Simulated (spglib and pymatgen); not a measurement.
Mn3CrP4: one structure

This cell was written in a non-standard basis with a shifted origin.

```yaml
crystal:
  lattice:
    - [6.66748, -0.09143, 0.47307]
    - [4.72038, -1.14253, 6.17508]
    - [5.07168, -2.73172, 1.20443]
  atoms:
    - { symbol: Cr, position: [0.18001, 0.47673, 0.18768] }
    - { symbol: Mn, position: [0.68001, 0.47073, 0.30018] }
    - { symbol: Mn, position: [0.18001, 0.97683, 0.79658] }
    - { symbol: Mn, position: [0.68001, 0.96993, 0.69538] }
    - { symbol: P, position: [0.68001, 0.28283, 0.11588] }
    - { symbol: P, position: [0.18001, 0.66163, 0.37708] }
    - { symbol: P, position: [0.68001, 0.78363, 0.25608] }
    - { symbol: P, position: [0.18001, 0.16193, 0.23488] }
```

### Question
What is the symmetry of this crystal? Give space group, standard cell and sites.

### Answer
Monoclinic, point group m, Pearson symbol mP8; the primitive cell holds 8 atoms. Sites, in one of the equivalent choices of origin:

Space group Pm (No. 6); a = 5.2303 Å, b = 3.1706 Å, c = 5.8851 Å, α = γ = 90.00°, β = 90.25°

| atom | site | symmetry | x | y | z |
|---|---|---|---|---|---|
| Mn | 1b | m | 0.0038 | 0.5000 | 0.8049 |
| Mn | 1a | m | 0.4977 | 0.0000 | 0.3024 |
| Mn | 1a | m | 0.9969 | 0.0000 | 0.1968 |
| Cr | 1b | m | 0.5037 | 0.5000 | 0.6959 |
| P | 1b | m | 0.6886 | 0.5000 | 0.0702 |
| P | 1b | m | 0.1889 | 0.5000 | 0.4283 |
| P | 1a | m | 0.3098 | 0.0000 | 0.9302 |
| P | 1a | m | 0.8106 | 0.0000 | 0.5712 |

Coordinates from mp-1221731 of the Materials Project (computed, not measured). By spglib and pymatgen, symprec 0.01 Å.
